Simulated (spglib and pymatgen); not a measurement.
# Li₃Tl in Fm-3m

```cif
data_Li12Tl4
_chemical_formula_sum 'Li12 Tl4'
_space_group_name_H-M_alt 'Fm-3m'
_space_group_IT_number 225
_space_group_name_Hall '-F 4 2 3'
_cell_length_a 6.61588
_cell_length_b 6.61588
_cell_length_c 6.61588
_cell_angle_alpha 90.000
_cell_angle_beta 90.000
_cell_angle_gamma 90.000
loop_
_atom_site_label
_atom_site_type_symbol
_atom_site_symmetry_multiplicity
_atom_site_Wyckoff_symbol
_atom_site_fract_x
_atom_site_fract_y
_atom_site_fract_z
_atom_site_occupancy
Li1 Li 8 c 0.25000 0.25000 0.25000 1
Li2 Li 4 b 0.50000 0.50000 0.50000 1
Tl1 Tl 4 a 0.00000 0.00000 0.00000 1
```

Question: Do the factor-group analysis of the Γ-point phonons.

Answer: Point group m-3m, 4 atoms in the primitive cell, 12 modes. Γ = T2g + 3T1u. Acoustic: T1u. IR active: 2T1u. Raman active: T2g. Silent: none. (Labels as in phonopy's character tables, standard setting.)

Question: Can this crystal be polar, piezoelectric or chiral, and how many independent tensor components has it?

Answer: 
| Property | Result |
|---|---|
| Point group | m-3m |
| Centre of inversion | yes |
| Chiral (Sohncke) group | no |
| Spontaneous polarisation | forbidden |
| Dielectric tensor | 1 independent; non-zero ε11, ε22, ε33 |
| Piezoelectric tensor | all zero |
| Elastic tensor | 3 independent; non-zero C11, C12, C13, C22, C23, C33, C44, C55, C66 |

(Cartesian frame: a along x, b in the xy plane; Voigt indices.)

The structure is the DFT-relaxed one (GGA, GGA+U or r2SCAN) of Materials Project entry mp-7396. By spglib and pymatgen, symprec 0.01 Å.
